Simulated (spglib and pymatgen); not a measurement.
# CrFeP₂ structure problem

```cif
data_Cr2Fe2P4
_chemical_formula_sum 'Cr2 Fe2 P4'
_space_group_name_H-M_alt 'Pmc21'
_space_group_IT_number 26
_space_group_name_Hall 'P 2c -2'
_cell_length_a 3.06820
_cell_length_b 5.89750
_cell_length_c 5.27296
_cell_angle_alpha 90.000
_cell_angle_beta 90.000
_cell_angle_gamma 90.000
loop_
_atom_site_label
_atom_site_type_symbol
_atom_site_symmetry_multiplicity
_atom_site_Wyckoff_symbol
_atom_site_fract_x
_atom_site_fract_y
_atom_site_fract_z
_atom_site_occupancy
Cr1 Cr 2 b 0.50000 0.05070 0.99464 1
Fe1 Fe 2 a 0.00000 0.44531 0.00587 1
P1 P 2 b 0.50000 0.32303 0.31103 1
P2 P 2 a 0.00000 0.19042 0.68846 1
```

**Question.** List the strongest reflections for neutron radiation (λ = 1.5401 Å).

**Answer.** Simulated powder pattern, neutron, λ = 1.5401 Å (kinematic, ideal powder, no thermal factors, coherent scattering alone; the 30 strongest lines at most, above 1 %, up to 2θ = 90°):

```tsv
2θ (°)	I/Imax (%)	hkl
15.01	33	(010)
32.87	28	(110)
34.82	25	(021)
37.13	51	(111)
37.32	10	(012)
45.30	23	(102)
45.97	56	(121)
46.13	52	(022)
47.99	100	(112)
49.42	31	(031)
54.41	29	(013)
55.45	46	(130)
55.46	13	(122)
58.37	13	(131)
58.50	9.5	(032)
60.26	40	(200)
65.68	15	(041)
71.49	10	(004)
71.52	15	(221)
73.39	18	(141)
78.96	11	(104)
79.10	47	(222)
79.56	10	(024)
80.94	29	(114)
81.57	30	(231)
83.98	21	(051)
85.52	32	(213)
86.84	17	(124)
88.76	9.6	(150)
88.94	11	(232)
```

Structure: Materials Project mp-1226245, relaxed with DFT. Analysis: spglib and pymatgen, 0.01 Å.
